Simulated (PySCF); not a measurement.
Gas-phase reaction: 2 In(CH3)2NH2 + 2 C3H7 (i-propyl) ⇌ 2 In(CH3)3 + 3 H2 + 2 CH3CN

Energies from PySCF, thermal terms from the rigid-rotor harmonic-oscillator model, ideal gas at 1 bar. † marks an energy on the PBE0/def2-TZVP geometry and frequencies. MP2 freezes the core. Open shells (unrestricted): C3H7 (i-propyl) (multiplicity 2); the rest are closed-shell singlets. B3LYP is the form with VWN-RPA correlation. In: scalar-relativistic def2 core potential, no spin-orbit coupling. In(CH3)2NH2: computed as isolated molecules; such fragments, hydroxides, amides, oligomers or adducts are transient or little studied in the gas. MP2 isn't extrapolated to the basis-set limit.

```json
[
 {"level": "B3LYP/def2-TZVP†", "ΔH°(298 K), kJ": "?"},
 {"level": "BLYP/def2-TZVP†", "ΔH°(298 K), kJ": "-44"},
 {"level": "M06-2X/def2-TZVP†", "ΔH°(298 K), kJ": "17"},
 {"level": "MP2/def2-SVP†", "ΔH°(298 K), kJ": "?"},
 {"level": "PBE/def2-TZVP†", "ΔH°(298 K), kJ": "34"},
 {"level": "PBE0/def2-SVP†", "ΔH°(298 K), kJ": "?"},
 {"level": "r2SCAN/def2-TZVP†", "ΔH°(298 K), kJ": "72"},
 {"level": "ωB97X-V/def2-TZVP†", "ΔH°(298 K), kJ": "?"}
]
```

Question: What belongs in the gaps?

Answer: 
- B3LYP/def2-TZVP†, ΔH°(298 K), kJ: 6
- MP2/def2-SVP†, ΔH°(298 K), kJ: -24
- PBE0/def2-SVP†, ΔH°(298 K), kJ: 103
- ωB97X-V/def2-TZVP†, ΔH°(298 K), kJ: 43
